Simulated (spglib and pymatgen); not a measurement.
Film: CsCu2Cl3, Cmcm (No. 63), a = 9.7342 Å, b = 12.2161 Å, c = 5.2998 Å, α = β = γ = 90.00°.

Substrate: AlN, P6₃mc (No. 186), a = b = 3.1286 Å, c = 5.0170 Å, α = β = 90.00°, γ = 120.00°; face (100).

Q: Find a small coincidence cell for low-index faces of CsCu2Cl3 on AlN (100), and its misfit.

A: This is not unique; one that fits is lattice matching after Zur and McGill, cells up to 250 Å², about 3 % in length and 1 % in angle, strain as put on the film; geometry alone, chemistry at the interface ignored.

```csv
film face,film meshes,substrate meshes,area (Å²),side 1 (Å),side 2 (Å),angle (°),strain 1 (%),strain 2 (%)
(100),none,–,–,–,–,–,–,–
(010),3,10,157.0,10.03,15.64,90.0,+3.1,-1.6
(001),1,4,62.8,8.02,8.02,77.4,+2.7,+2.7
(110),none,–,–,–,–,–,–,–
```

AlN: Structure: Materials Project mp-661, relaxed with DFT.

Coordinates from mp-23065 of the Materials Project (computed, not measured). Worked out with spglib and pymatgen to 0.01 Å.
